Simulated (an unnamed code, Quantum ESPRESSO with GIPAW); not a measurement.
# C2H4NO2: from the crystal structure to its NMR spectrum, part 2 of 2

Wanted: NMR shieldings and quadrupolar couplings for each site of C2H4NO2.

Quantum ESPRESSO with GIPAW; PBEsol.

So far. Step 3 (Shieldings): In this run the largest span is that of O (site symmetry 1), with principal values -309.3, -92.1 and 159.4 ppm. On H(1) the most shielded direction lies 6° off its short bond to N.

### 4. Electric field gradients

Level of this step: DFT, PBEsol, plane-wave PAW, default files, scalar-relativistic, field gradients (unnamed code).

2H, 17O and 14N have a quadrupole moment, which couples to the field gradient and broadens the lines. The gradient is a property of the ground-state density and needs no response; it is taken from a second code that counts the whole PAW charge. C_Q = eQV_zz/h, with Q = 0.00285783 barn for 2H, -0.02558 barn for 17O, 0.02044 barn for 14N.

This step: DFT, PBEsol, plane-wave PAW, default files (PAW set soft_2), scalar-relativistic, field gradients (unnamed code), on the same atoms.

Input file input.yaml:

```yaml
crystal:
  lattice:
    - [4.1025, -5.253, 0.0]
    - [4.1025, 5.253, 0.0]
    - [-1.3894187525, 0.0, 3.9062554359]
  atoms:
    - { symbol: O, position: [0.8328172521, 0.616839059, 0.1917761109] }
    - { symbol: O, position: [0.383160941, 0.1671827479, 0.8082238891] }
    - { symbol: O, position: [0.1671827479, 0.383160941, 0.8082238891] }
    - { symbol: O, position: [0.616839059, 0.8328172521, 0.1917761109] }
    - { symbol: "N", position: [0.2841451366, 0.7158548634, 0.5] }
    - { symbol: "N", position: [0.7158548634, 0.2841451366, 0.5] }
    - { symbol: C, position: [0.0641545426, 0.0641545426, 0.9571614475] }
    - { symbol: C, position: [0.9358454574, 0.9358454574, 0.0428385525] }
    - { symbol: C, position: [0.2167753945, 0.2167753945, 0.8499674612] }
    - { symbol: C, position: [0.7832246055, 0.7832246055, 0.1500325388] }
    - { symbol: H, position: [0.3235377735, 0.8709097085, 0.6629639644] }
    - { symbol: H, position: [0.1290902915, 0.6764622265, 0.3370360356] }
    - { symbol: H, position: [0.6764622265, 0.1290902915, 0.3370360356] }
    - { symbol: H, position: [0.8709097085, 0.3235377735, 0.6629639644] }
    - { symbol: H, position: [0.3995462126, 0.7190448207, 0.3612652286] }
    - { symbol: H, position: [0.2809551793, 0.6004537874, 0.6387347714] }
    - { symbol: H, position: [0.6004537874, 0.2809551793, 0.6387347714] }
    - { symbol: H, position: [0.7190448207, 0.3995462126, 0.3612652286] }
kpoints:
  mp_grid: { grid: [4, 4, 6] }
scf:
  occupations: { method: fixed }
hamiltonian:
  xc: pbesol
  pseudopotentials: { kind: paw, frozen_core: stored }
output:
  forces: false
  stress: false
  efg:
    quadrupole_moments_barn: { O: -0.02558, "N": 0.02044, H: 0.00285783 }
```

Launch:

```console
dft run input.yaml --threads 4 --pin off --max-ram 16384MiB --backend cpu --events-out ev --progress --plain --runs-dir out
```

The log of the run:

```text
[... set-up, SCF cycles and energies left out ...]
--- PAW observables at the nuclei: V_zz in 10²¹ V/m², potentials from the cell's mean, atoms counted from 1 ---
  atom   1  O  V_zz =   -12.034034   η = 0.5949   by run symmetry: allowed   C_q = +7.4433 MHz
  atom   2  O  V_zz =   -12.034034   η = 0.5949   by run symmetry: allowed   C_q = +7.4433 MHz
  atom   3  O  V_zz =   -12.034034   η = 0.5949   by run symmetry: allowed   C_q = +7.4433 MHz
  atom   4  O  V_zz =   -12.034034   η = 0.5949   by run symmetry: allowed   C_q = +7.4433 MHz
  atom   5  N  V_zz =    -0.192161   η = 0.7353   by run symmetry: allowed   C_q = -0.0950 MHz
  atom   6  N  V_zz =    -0.192161   η = 0.7353   by run symmetry: allowed   C_q = -0.0950 MHz
  atom   7  C  V_zz =    -2.133998   η = 0.6382   by run symmetry: allowed
  atom   8  C  V_zz =    -2.133998   η = 0.6382   by run symmetry: allowed
  atom   9  C  V_zz =    +2.498142   η = 0.1461   by run symmetry: allowed
  atom  10  C  V_zz =    +2.498142   η = 0.1461   by run symmetry: allowed
  atom  11  H  V_zz =    +2.524683   η = 0.0249   by run symmetry: allowed   C_q = +0.1745 MHz
  atom  12  H  V_zz =    +2.524683   η = 0.0249   by run symmetry: allowed   C_q = +0.1745 MHz
  atom  13  H  V_zz =    +2.524683   η = 0.0249   by run symmetry: allowed   C_q = +0.1745 MHz
  atom  14  H  V_zz =    +2.524683   η = 0.0249   by run symmetry: allowed   C_q = +0.1745 MHz
  atom  15  H  V_zz =    +2.475026   η = 0.0242   by run symmetry: allowed   C_q = +0.1710 MHz
  atom  16  H  V_zz =    +2.475026   η = 0.0242   by run symmetry: allowed   C_q = +0.1710 MHz
  atom  17  H  V_zz =    +2.475026   η = 0.0242   by run symmetry: allowed   C_q = +0.1710 MHz
  atom  18  H  V_zz =    +2.475026   η = 0.0242   by run symmetry: allowed   C_q = +0.1710 MHz
[the lines on potentials at the nuclei are left out]
```

Elapsed: 3.7 s, on 4 threads of Arm Neoverse V1, shared host; peak memory 0.58 GiB; 13 s of CPU time.

Among nuclei of half-integer spin the second-order effect is largest for 17O on O (spin 5/2, C_Q 7.44 MHz): at 9.4 T it moves the centre of gravity of the MAS line by -126 ppm from δ_iso, and by a quarter of that at twice the field, by δ_Q = −(3/40)(C_Q/ν0)²(1 + η²/3)[I(I+1) − 3/4]/[I²(2I−1)²] × 10⁶ ppm with ν0 = 54.3 MHz.

### 5. From shieldings to shifts

Spectra are read against a reference compound, and shifts rise as shieldings fall. A slope other than one corrects for the functional's tendency to overstate or understate differences of shielding. For ¹H and ⁷Li, with little paramagnetic shielding, slope and scatter come mostly from geometry, vibration and the shape term.

Reference lines, from the same functional and files: 13C: δ = (162.2 − σ), zero at TMS, fitted to 6 measured values, from C, KHCO3, Li2CO3, MgCO3, Na2CO3 and SiC, with a scatter of 0.77 ppm r.m.s., on σ without the shape term; 1H: δ = (29.71 − σ) / 1.204, zero at TMS, fitted to 11 measured values, from Ca(BH4)2, Ca(OH)2, CsH2PO4, LiBH4, LiH, MgH2, NaH, NaOH and NH4H2PO4, with a scatter of 0.61 ppm r.m.s., with σ taken with the shape term of a sphere (6.1 ppm here). Kinds of site that fitted badly were split off after the misses were seen, so the scatter is that of the points kept.

Covalently bonded atoms count as neighbours within 1.18 times the sum of their radii. Otherwise a cation's neighbours lie within 1.2 times its shortest bond (1.3 for large cations, each anion's radius taken off where they differ), and an anion's are the cations that count it.

```
site  atom no.  atoms in cell                       surroundings     bonds (Å)  δ_iso (ppm)  C_Q (MHz)   η_Q
   O         1              4                         bound to C         1.266            -       7.44  0.59
   N         5              2                        bound to H4         1.050            -      -0.09  0.74
C(1)         7              2                     2 C neighbours  1.22 to 1.46         71.5          -     -
C(2)         9              2                               CO2C  1.27 to 1.46        158.2          -     -
H(1)        11              4  bound to N, H bond to O at 1.86 Å         1.049         5.90      0.174  0.02
H(2)        15              4  bound to N, H bond to O at 1.81 Å         1.050         6.24      0.171  0.02
```

By surroundings the C shifts are 2-coordinate: 71.5; 3-coordinate: 158.2 ppm. The 2 H sites spread over 0.41 ppm in shielding, from H(2) (least shielded) to H(1).

Simulated spectrum: 13C MAS at 10 kHz, 11.7 T (125.3 MHz), lines broadened by 1.0 ppm; rigid lattice, with dipolar and J couplings left out. Its lines over 1.5 % of the strongest:

| δ (ppm) | area |
| --- | --- |
| 317.8 | 0.02 |
| 238.0 | 0.07 |
| 231.2 | 0.02 |
| 158.2 | 1.00 |
| 151.3 | 0.21 |
| 78.4 | 0.09 |
| 71.5 | 0.77 |
| -8.3 | 0.13 |
| -88.1 | 0.05 |

Spinning sidebands lie 79.8 ppm apart.

At this broadening the 2 isotropic lines are resolved.

Simulated spectrum: 1H MAS at 62.5 kHz, 23.5 T (1000.6 MHz), lines broadened by 0.5 ppm; rigid lattice, with dipolar and J couplings left out. Lines over 1.5 % of the strongest (ppm: area): 6.24: 1.00, 5.90: 1.00.

At this broadening the 2 sites give 1 resolved isotropic line.

### 6. What the settings change

Each row names what was changed: another functional shows how far the paramagnetic term hangs on the exchange-correlation form.

Changes of σ_iso (ppm) against the run above (PBEsol, cutoffs 55 and 340 Ry, mesh 4×4×6).

```
run  f-sum miss     O     N  C(1)  C(2)   H(1)   H(2)
PBE      0.0026  +2.8  -1.3  +0.6  -0.8  +0.21  +0.20
```

### 7. What came out

```
13C shift                        : 158.2, 71.5 ppm
1H shift                         : 6.24, 5.90 ppm
2H size of C_Q                   : 0.171, 0.174 MHz
17O shielding without shape term : -80.6 ppm
17O size of C_Q                  : 7.44 MHz
15N shielding without shape term : 200.9 ppm
14N size of C_Q                  : 0.09 MHz
```

13C has 2 sites, in the ratio 1:1: C(2) (CO2C) at a shift of 158.2 and C(1) (2 C neighbours) at a shift of 71.5 ppm. 1H has 2 sites, in the ratio 1:1: H(2) (bound to N, H bond to O at 1.81 Å) at a shift of 6.24 and H(1) (bound to N, H bond to O at 1.86 Å) at a shift of 5.90 ppm. The closest two lie 0.34 ppm apart, less than the scatter of the reference line; errors within one crystal cancel in part, but their order is not certain. A finer mesh and a higher cutoff were not carried through on these files. The largest change with the functional is 2.8 ppm in absolute shielding; part of that drops out once each functional has its own reference line. Hydrogen's values are less sure: spans of ¹H carry errors of some ppm on PAW files, the bulk susceptibility matters on its narrow scale, and it is treated as a fixed classical nucleus at 0 K. In PBE checks against another PAW code, field gradients made this way came out (cores as stored) 4 to 9 % larger on O (three silicas and corundum) and 6 % smaller on Al (corundum alone). Groups such as NH4 often reorient fast at room temperature, which averages anisotropies and couplings that this rigid-lattice calculation keeps whole. This build of gipaw.x prints that it is not audited and that its numbers are no references by themselves. It also reports spline_ps as false although the input sets it; why was not traced. The field gradients use PAW files made for PBE.

[Banner, clock, file and message-heading lines were taken out of the pw.x and gipaw.x logs.]

[Logs are printed without paths, hosts, clocks, repeated set-up lines and the standing remarks that a program may print on its own settings, such as how far it seeks lower states.]

[Hosts, paths, dates, database ids (printed as entryN), source tags and the programs' standing remarks are cut or masked in the printed files.]

[Where no reference line passes its bar on scatter, no shift is given, so a measured shift of this compound may stand uncompared.]

[This study's Quantum ESPRESSO runs used a patched development version (8.0dev).]
